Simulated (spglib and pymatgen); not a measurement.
Space group P6₃/mmc (No. 194); a = 4.5831 Å, b = 4.5831 Å, c = 7.5942 Å, α = 90.00°, β = 90.00°, γ = 120.00°

```tsv
atom	site	symmetry	x	y	z
Gd	2a	-3m.	0.0000	0.0000	0.0000
Cu	2c	-6m2	0.3333	0.6667	0.2500
Pb	2d	-6m2	0.6667	0.3333	0.2500
```

**Question.** List the strongest reflections for Cu Kα radiation (λ = 1.54184 Å).

**Answer.** Simulated powder pattern, Cu Kα, λ = 1.54184 Å (kinematic, ideal powder, no thermal factors, no anomalous dispersion; the 30 strongest lines at most, above 1 %, up to 2θ = 90°):

```json
[
 {"2θ (°)": "23.43", "d (Å)": "3.797", "I/Imax (%)": "6.3", "hkl": "(0002)"},
 {"2θ (°)": "25.32", "d (Å)": "3.518", "I/Imax (%)": "30", "hkl": "(1 0 -1 1)"},
 {"2θ (°)": "32.64", "d (Å)": "2.744", "I/Imax (%)": "100", "hkl": "(1 0 -1 2)"},
 {"2θ (°)": "39.32", "d (Å)": "2.292", "I/Imax (%)": "65", "hkl": "(1 1 -2 0)"},
 {"2θ (°)": "42.35", "d (Å)": "2.134", "I/Imax (%)": "8.1", "hkl": "(1 0 -1 3)"},
 {"2θ (°)": "46.27", "d (Å)": "1.962", "I/Imax (%)": "6.4", "hkl": "(1 1 -2 2)"},
 {"2θ (°)": "47.34", "d (Å)": "1.920", "I/Imax (%)": "6.0", "hkl": "(2 0 -2 1)"},
 {"2θ (°)": "47.91", "d (Å)": "1.899", "I/Imax (%)": "12", "hkl": "(0004)"},
 {"2θ (°)": "51.99", "d (Å)": "1.759", "I/Imax (%)": "27", "hkl": "(2 0 -2 2)"},
 {"2θ (°)": "59.16", "d (Å)": "1.562", "I/Imax (%)": "3.3", "hkl": "(2 0 -2 3)"},
 {"2θ (°)": "63.18", "d (Å)": "1.472", "I/Imax (%)": "5.4", "hkl": "(2 1 -3 1)"},
 {"2θ (°)": "63.65", "d (Å)": "1.462", "I/Imax (%)": "32", "hkl": "(1 1 -2 4)"},
 {"2θ (°)": "65.84", "d (Å)": "1.419", "I/Imax (%)": "2.4", "hkl": "(1 0 -1 5)"},
 {"2θ (°)": "67.08", "d (Å)": "1.395", "I/Imax (%)": "25", "hkl": "(2 1 -3 2)"},
 {"2θ (°)": "71.28", "d (Å)": "1.323", "I/Imax (%)": "11", "hkl": "(3 0 -3 0)"},
 {"2θ (°)": "73.36", "d (Å)": "1.291", "I/Imax (%)": "3.7", "hkl": "(2 1 -3 3)"},
 {"2θ (°)": "76.20", "d (Å)": "1.249", "I/Imax (%)": "1.5", "hkl": "(3 0 -3 2)"},
 {"2θ (°)": "79.46", "d (Å)": "1.206", "I/Imax (%)": "1.5", "hkl": "(2 0 -2 5)"},
 {"2θ (°)": "79.48", "d (Å)": "1.206", "I/Imax (%)": "7.9", "hkl": "(1 0 -1 6)"},
 {"2θ (°)": "84.57", "d (Å)": "1.146", "I/Imax (%)": "7.3", "hkl": "(2 2 -4 0)"},
 {"2θ (°)": "88.19", "d (Å)": "1.108", "I/Imax (%)": "1.0", "hkl": "(1 1 -2 6)"},
 {"2θ (°)": "89.30", "d (Å)": "1.097", "I/Imax (%)": "1.0", "hkl": "(2 2 -4 2)"}
]
```

The structure is the DFT-relaxed one (GGA, GGA+U or r2SCAN) of Materials Project entry mp-1018705. By spglib and pymatgen, symprec 0.01 Å.
